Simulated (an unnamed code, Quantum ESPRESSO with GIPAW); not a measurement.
# From a shielding tensor to span, skew and asymmetry: 1H in C2H2BF4N

A GIPAW calculation (PBEsol, plane-wave PAW, Quantum ESPRESSO with GIPAW in a patched development version; no macroscopic shape term) gives this shielding tensor, in ppm and Cartesian axes, for one H site of C2H2BF4N (atom 17; bound to C; site symmetry 1):

```
     17.885        2.704        0.360
      2.139       19.233       -1.123
      1.116        0.228       15.574
```

The cell is the P2_1 form of a database entry, atoms relaxed, static and at 0 K.

Reference lines, from the same functional and files: 1H: δ = (29.71 − σ) / 1.204, zero at TMS, fitted to 11 measured values, from Ca(BH4)2, Ca(OH)2, CsH2PO4, LiBH4, LiH, MgH2, NaH, NaOH and NH4H2PO4, with a scatter of 0.61 ppm r.m.s., with σ taken with the shape term of a sphere (6.1 ppm here). Kinds of site that fitted badly were split off after the misses were seen, so the scatter is that of the points kept.

**Task.** Find the isotropic shielding, the principal values, span and skew, and the reduced anisotropy and asymmetry, and turn them into shifts.

1. The isotropic value is a third of the trace: (17.885 + 19.233 + 15.574) / 3 = 17.56 ppm.

2. Line positions depend to first order on the symmetric part alone, (σ + σᵀ)/2. The antisymmetric part, at most 0.68 ppm here, drops out. Less the isotropic value, the symmetric part is

```
      0.321        2.422        0.738
      2.422        1.669       -0.448
      0.738       -0.448       -1.990
```

3. For this traceless matrix D, let p = tr(D²)/6 = 3.344 and q = det(D)/2 = 4.015. With φ = arccos(q / p^(3/2)) / 3 = 16.32°, the eigenvalues are 2√p cos(φ + 120°·m): 3.51, -0.86 and -2.65. So σ11 = 14.92, σ22 = 16.70 and σ33 = 21.07 ppm.

4. Span Ω = σ33 − σ11 = 6.16 ppm. Skew κ = 3(σ_iso − σ22)/Ω = 0.42.

5. In the Haeberlen order, zz is the value farthest from σ_iso (21.07), yy the nearest (16.70). The reduced anisotropy is σ_zz − σ_iso = 3.51 ppm and η = (σ_yy − σ_xx)/(σ_zz − σ_iso) = 0.51.

6. On the shift scale δ = (29.71 − σ − 6.10) / 1.204: δ_iso = 5.02 ppm, δ11 = 7.22, δ22 = 5.74, δ33 = 2.10 ppm. From the shielding alone, a static powder pattern of a rigid site has its edges at δ11 and δ33 and its peak at δ22; dipolar couplings among these abundant spins would blur it. The line's scatter, 0.61 ppm, is the least error to expect on δ_iso. The slope was fitted to isotropic values, so its use on principal values is an assumption. The sphere's term is a rough estimate taken as isotropic; its anisotropy can move the principal values by a few ppm, most in hexagonal and trigonal cells, where this build's susceptibility is unreliable.

Measured cost of this study's runs, whether or not they are used above (BH2C2NF4, 20 atoms), on shared hosts:

| program | run | level | k-mesh | cutoff | hardware | wall time |
| --- | --- | --- | --- | --- | --- | --- |
| unnamed code | SCF and fields at the nuclei | PBEsol | 4×3×3 | 420 eV | 4 threads of Arm Neoverse V1 | 7.3 s |

Each time is that of one step. Some steps read the files of earlier runs, which need not all be listed here.

[Banner, clock, file and message-heading lines were taken out of the pw.x and gipaw.x logs.]

[Logs are printed without paths, hosts, clocks, repeated set-up lines and the standing remarks that a program may print on its own settings, such as how far it seeks lower states.]

[Hosts, paths, dates, database ids (printed as entryN), source tags and the programs' standing remarks are cut or masked in the printed files.]

[This study's Quantum ESPRESSO runs used a patched development version (8.0dev).]
